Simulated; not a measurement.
DFT, PBE, plane waves, the program's default PAW files, spin-polarised: Mg2CoH5, atoms displaced (from the phase in space group 129, mp-642660) (H10Mg4Co2), 16 atoms, spin-polarised from a ferromagnetic start (3 μB on Co), ending non-magnetic. Basis and mesh were picked for this test and aren't claimed converged.

```yaml
cell: 4.41, 4.41, 6.53 Å; 90, 90, 90°
distance_to_the_nearest_atom: 1.44 to 2.19 Å
task: single point
k mesh: 4×4×4
hamiltonian.xc: pbe
kind_of_files: paw
scf.occupations.method: fermi_dirac
scf.occupations.width: 0.05 eV
output.forces: true
magnetization.spin_polarized: true
binding of workers (--pin): off
k-point pools (--kpoint-pools): 1
memory maximum (--max-ram): 8GiB
accuracy: medium (default)
basis.precision: auto (default)
basis.xc_grid: 2 (default)
scf.eigensolver.kind: auto (default)
scf.convergence.dr2_threshold: 1e-07 (default)
scf.lower_state_search: light (default)
k-points after symmetry (for each spin): 36
bands_at_the_start: 61
electrons: 84
plane waves at Γ: 2517
cutoff (eV): 420
FFT grid: 30×30×45
symmetry_operations: 1
```

Settings of this run: scf.mixing.algorithm = anderson, scf.mixing.preconditioner = auto, scf.mixing.ndim = 1, scf.algorithm = auto; 4 threads.

```tsv
iteration	dr2 (eV)	Hψ
1	3.86e1	17776
2	4.22e0	9326
3	3.40e0	5920
4	2.71e0	5030
5	2.12e0	5239
6	1.61e0	4919
7	1.17e0	5566
8	8.32e-1	4865
9	5.71e-1	4723
10	3.85e-1	4907
11	2.56e-1	4589
12	1.69e-1	4523
13	1.10e-1	4415
14	7.20e-2	4395
…	…	…
23	6.31e-4	4392
24	3.95e-4	4392
25	2.49e-4	4392
26	1.58e-4	4402
27	1.00e-4	4392
28	6.43e-5	4392
29	4.15e-5	4392
30	2.69e-5	4392
…	…	…
38	1.05e-6	4392
39	7.14e-7	4392
40	4.88e-7	4392
41	3.35e-7	4392
42	2.31e-7	4392
43	1.59e-7	4392
44	1.41e-7	4392
45	9.53e-8	9343
```

It converged after 45 SCF iterations (all cycles of the run, searches included).

Question: Which change of one setting makes this cycle converge in far fewer steps?

Answer: This is not unique; one that fits is scf.mixing.ndim = 16 (19 SCF iterations (all cycles of the run, searches included)) or scf.mixing.ndim = not set (20 SCF iterations (all cycles of the run, searches included)), all else kept. The other changes of this size gave: scf.mixing.ndim = 4 (24). With more settings changed, the fewest of all runs of this system: scf.mixing.algorithm = auto (default), scf.mixing.preconditioner = local_kerker, scf.mixing.ndim = not set (14). The first change moves the result by: energy under 0.001 meV/atom, forces (largest component) 0.048 meV/Å, magnetization under 0.001 μB/atom, absolute magnetization under 0.001 μB/atom. Counts are of single runs.

Keys are those of the program.
